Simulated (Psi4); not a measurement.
Br₄Ge, charge -2, singlet, at a GFN2-xTB geometry of the parent state (a state made from the parent by changing its charge) (a gas-phase anion, which may not be bound at this level); Psi4 1.11 with HF/cc-pVDZ.

Psi4 was given this input:
```
memory 2 GB

molecule mol {
-2 1
  Br    2.119597   -1.334254    1.190264
  Ge    0.242614    0.095670   -0.057069
  Br   -1.086871   -1.653278   -1.237268
  Br   -1.304504    0.710286    1.799781
  Br    0.049960    2.189776   -1.700599
}

set basis cc-pvdz
set reference rhf

energy('scf')
print_variables()
```

It wrote (shortened):

```
   => Loading Basis Set <=

    Name: CC-PVDZ
    Role: ORBITAL
    Keyword: BASIS

         ---------------------------------------------------------
                                   SCF
               by Justin Turney, Rob Parrish, Andy Simmonett
                          and Daniel G. A. Smith
                              RHF Reference
         ---------------------------------------------------------

  ==> Geometry <==

    Molecular point group: c1
    Full point group: C1

    Geometry (in Angstrom), charge = -2, multiplicity = 1:

       Center              X                  Y                   Z               Mass
    ------------   -----------------  -----------------  -----------------  -----------------
         BR           2.118496356175    -1.334687918021     1.190522747665    78.918337600000
         GE           0.241513356175     0.095236081979    -0.056810252335    73.921177761000
         BR          -1.087971643825    -1.653711918021    -1.237009252335    78.918337600000
         BR          -1.305604643825     0.709852081979     1.800039747665    78.918337600000
         BR           0.048859356175     2.189342081979    -1.700340252335    78.918337600000

  Running in c1 symmetry.

  Rotational constants: A =      0.01547  B =      0.01130  C =      0.01070 [cm^-1]
  Rotational constants: A =    463.79918  B =    338.67926  C =    320.85899 [MHz]
  Nuclear repulsion = 1859.825301818771777

  Charge       = -2
  Multiplicity = 1
  Electrons    = 174
  Nalpha       = 87
  Nbeta        = 87

  ==> Algorithm <==

  SCF Algorithm Type is DF.
  DIIS enabled.
  MOM disabled.
  Fractional occupation disabled.
  Guess Type is SAD.
  Energy threshold   = 1.00e-06
  Density threshold  = 1.00e-06
  Integral threshold = 1.00e-12

  ==> Primary Basis <==

  Basis Set: CC-PVDZ
    Blend: CC-PVDZ
    Number of shells: 55
    Number of basis functions: 135
    Number of Cartesian functions: 145
    Spherical Harmonics?: true
    Max angular momentum: 2

   => Loading Basis Set <=

    Name: (CC-PVDZ AUX)
    Role: JKFIT
    Keyword: DF_BASIS_SCF

  ==> Integral Setup <==

  SCF_SUBTYPE=INCORE selected. In-core MEM_DF algorithm will be used.
  Using in-core AOs.

  ==> MemDFJK: Density-Fitted J/K Matrices <==

    J tasked:                   Yes
    K tasked:                   Yes
    wK tasked:                   No
    Algorithm:                 Core
    Schwarz Cutoff:           1E-12
    Mask sparsity (%):       3.4129
[...]

   @DF-RHF iter SAD: -12350.38442569370272   -1.23504e+04   0.00000e+00
   @DF-RHF iter   1: -12361.00850464947871   -1.06241e+01   1.00452e-02 DIIS/ADIIS
   @DF-RHF iter   2: -12361.74889042265204   -7.40386e-01   3.01672e-03 DIIS/ADIIS
   @DF-RHF iter   3: -12361.80978217154734   -6.08917e-02   3.75159e-04 DIIS/ADIIS
   @DF-RHF iter   4: -12361.81192183098028   -2.13966e-03   1.36865e-04 DIIS/ADIIS
   @DF-RHF iter   5: -12361.81225203587019   -3.30205e-04   2.56747e-05 DIIS
   @DF-RHF iter   6: -12361.81227503425907   -2.29984e-05   6.85748e-06 DIIS
   @DF-RHF iter   7: -12361.81227657973068   -1.54547e-06   1.68875e-06 DIIS
   @DF-RHF iter   8: -12361.81227670621229   -1.26482e-07   5.01980e-07 DIIS
  Energy and wave function converged.

  ==> Post-Iterations <==

    Orbital Energies [Eh]
    ---------------------

    Doubly Occupied:

[...]
    Virtual:

[...]
    Final Occupation by Irrep:
              A
    DOCC [    87 ]
    NA   [    87 ]
    NB   [    87 ]

  @DF-RHF Final Energy: -12361.81227670621229

   => Energetics <=

    Nuclear Repulsion Energy =           1859.8253018187717771
    One-Electron Energy =              -20996.6406240032265487
    Two-Electron Energy =                6775.0030454782436209
    Total Energy =                     -12361.8122767062122875

Computation Completed

Properties will be evaluated at   0.000000,   0.000000,   0.000000 [a0]

Properties computed using the SCF density matrix

 Multipole Moments:

 ------------------------------------------------------------------------------------
     Multipole            Electronic (a.u.)      Nuclear  (a.u.)        Total (a.u.)
 ------------------------------------------------------------------------------------

 L = 1.  Multiply by 2.5417464519 to convert [e a0] to [Debye]
 Dipole X            :         -0.0834249           -0.3577114           -0.4411363
 Dipole Y            :         -0.0328963           -0.1410565           -0.1739528
 Dipole Z            :          0.0196231            0.0841431            0.1037662
 Magnitude           :                                                    0.4854155

 ------------------------------------------------------------------------------------

  Variable Map:
  ----------------------------------------------------------------------------
[...]
  Array Variable Map:
  ----------------------------------------------------------------------------
[...]
[...]
```
